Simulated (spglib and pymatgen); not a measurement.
```cif
data_Ni12Sn2Te4
_chemical_formula_sum 'Ni12 Sn2 Te4'
_space_group_name_H-M_alt 'I4mm'
_space_group_IT_number 107
_space_group_name_Hall 'I 4 -2'
_cell_length_a 3.79495
_cell_length_b 3.79495
_cell_length_c 19.36260
_cell_angle_alpha 90.000
_cell_angle_beta 90.000
_cell_angle_gamma 90.000
loop_
_atom_site_label
_atom_site_type_symbol
_atom_site_symmetry_multiplicity
_atom_site_Wyckoff_symbol
_atom_site_fract_x
_atom_site_fract_y
_atom_site_fract_z
_atom_site_occupancy
Ni1 Ni 2 a 0.00000 0.00000 0.50107 1
Ni2 Ni 4 b 0.00000 0.50000 0.40656 1
Ni3 Ni 4 b 0.00000 0.50000 0.09541 1
Ni4 Ni 2 a 0.00000 0.00000 0.80885 1
Sn1 Sn 2 a 0.00000 0.00000 0.00035 1
Te1 Te 2 a 0.00000 0.00000 0.31623 1
Te2 Te 2 a 0.00000 0.00000 0.67917 1
```

Q: Compute the powder pattern for neutron radiation (λ = 1.5401 Å).

A: Simulated powder pattern, neutron, λ = 1.5401 Å (kinematic, ideal powder, no thermal factors, coherent scattering alone; the 30 strongest lines at most, above 1 %, up to 2θ = 90°):

```tsv
2θ (°)	d (Å)	I/Imax (%)	hkl
9.12	9.681	33	(002)
18.31	4.841	7.6	(004)
23.87	3.724	7.4	(101)
34.65	2.586	7.5	(112)
38.31	2.347	56	(114)
40.30	2.235	3.5	(107)
43.83	2.063	100	(116)
46.87	1.936	21	(0 0 10)
47.89	1.897	55	(200)
48.86	1.862	5.4	(202)
51.68	1.767	4.4	(204)
54.19	1.691	3.3	(211)
56.17	1.636	1.7	(206)
57.01	1.614	7.1	(0 0 12)
64.33	1.447	3.3	(217)
67.68	1.383	2.2	(1 1 12)
69.25	1.355	46	(2 0 10)
70.05	1.342	31	(220)
70.61	1.332	1.5	(219)
70.82	1.329	3.1	(222)
73.11	1.293	2.7	(224)
77.57	1.229	4.7	(1 1 14)
77.58	1.229	19	(2 0 12)
80.57	1.191	4.0	(312)
82.77	1.165	35	(314)
86.41	1.125	76	(316)
87.10	1.118	3.1	(2 0 14)
88.54	1.103	43	(1 1 16)
88.57	1.103	35	(2 2 10)
89.80	1.091	1.9	(1 0 17)
```

Structure: Materials Project mp-1219797, relaxed with DFT. (spglib and pymatgen; tolerance 0.01 Å.)
